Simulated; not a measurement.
Job for the program: R-BHLYP/def2-TZVPP on C4H6 (SMILES C1C2CC12).

Input for the program:
```yaml
crystal:
  periodic: [false, false, false]
  atoms:
    - {symbol: C, position_ang: [1.12657272, 0.29305519, -0.16064850]}
    - {symbol: C, position_ang: [-0.04800234, -0.50120953, -0.63344622]}
    - {symbol: C, position_ang: [-1.13539745, 0.30285182, 0.00301333]}
    - {symbol: C, position_ang: [0.05722276, -0.12083495, 0.79811168]}
    - {symbol: H, position_ang: [2.07603286, -0.22688590, -0.09237663]}
    - {symbol: H, position_ang: [1.20900290, 1.34142276, -0.44531023]}
    - {symbol: H, position_ang: [-0.08440646, -1.48065646, -1.07804236]}
    - {symbol: H, position_ang: [-1.24890562, 1.35208532, -0.26740546]}
    - {symbol: H, position_ang: [-2.06958918, -0.20894439, 0.20752421]}
    - {symbol: H, position_ang: [0.11746982, -0.75088388, 1.66858018]}
basis:
  gaussian:
    orbitals: def2-TZVPP
hamiltonian:
  xc: {name: BHLYP}
scf: {lower_state_search: off}
```

Output:

```
WARN dft: RAYON_NUM_THREADS=2 ignored (pool sized by the plan → 2); use --threads N
Functional definition: BHLYP
these checks for a lower state are left out or cut short: stability, starts, cluster_reference, orbital_swaps, neighbouring_geometries, increment
integrals: 0.10 GiB planned
1238 factors; their error is unknown
mean field: 1.09 GiB planned
mean field evaluation 1: about -4236.2707 eV, gradient 5.1e1 eV
mean field evaluation 2: about -4236.5799 eV, gradient 5.0e1 eV
mean field evaluation 4: about -4242.3180 eV, gradient 1.4e0 eV
mean field evaluation 8: about -4242.3279 eV, gradient 6.7e-1 eV
mean field evaluation 16: about -4242.3286 eV, gradient 5.5e-6 eV
mean field -4242.32860793 eV, -155.9027007879 hartree, gradient 2.2e-6 eV, S^2 0.000000; 0 other end points of the search recorded, 0 dependent functions left out
reference -4242.32877522 eV, -155.9027069356 hartree; 15, 15 occupied and 193, 193 virtual orbitals, 1238 factors
Total energy: -4242.32877522 eV, -155.9027069356 hartree
Checks for a lower state left out: stability, starts, cluster_reference, orbital_swaps, neighbouring_geometries, increment
```

Self-consistency was reached.

Cost: about 2.4 core-seconds (a rough figure).
